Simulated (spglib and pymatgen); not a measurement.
**DyNi2B2C in I4/mmm**

```cif
data_C2B4Dy2Ni4
_chemical_formula_sum 'Dy2 Ni4 B4 C2'
_space_group_name_H-M_alt 'I4/mmm'
_space_group_IT_number 139
_space_group_name_Hall '-I 4 2'
_cell_length_a 3.54860
_cell_length_b 3.54860
_cell_length_c 10.33523
_cell_angle_alpha 90.000
_cell_angle_beta 90.000
_cell_angle_gamma 90.000
loop_
_atom_site_label
_atom_site_type_symbol
_atom_site_symmetry_multiplicity
_atom_site_Wyckoff_symbol
_atom_site_fract_x
_atom_site_fract_y
_atom_site_fract_z
_atom_site_occupancy
Dy1 Dy 2 a 0.00000 0.00000 0.00000 1
Ni1 Ni 4 d 0.00000 0.50000 0.25000 1
B1 B 4 e 0.00000 0.00000 0.35573 1
C1 C 2 b 0.00000 0.00000 0.50000 1
```

**Question.** Do the factor-group analysis of the Γ-point phonons.

**Answer.** Point group 4/mmm, 6 atoms in the primitive cell, 18 modes. Γ = A1g + B1g + 2Eg + 4A2u + 4Eu. Acoustic: A2u + Eu. IR active: 3A2u + 3Eu. Raman active: A1g + B1g + 2Eg. Silent: none. (Labels as in phonopy's character tables, standard setting.)

Structure: Materials Project mp-6223, relaxed with DFT. Worked out with spglib and pymatgen to 0.01 Å.
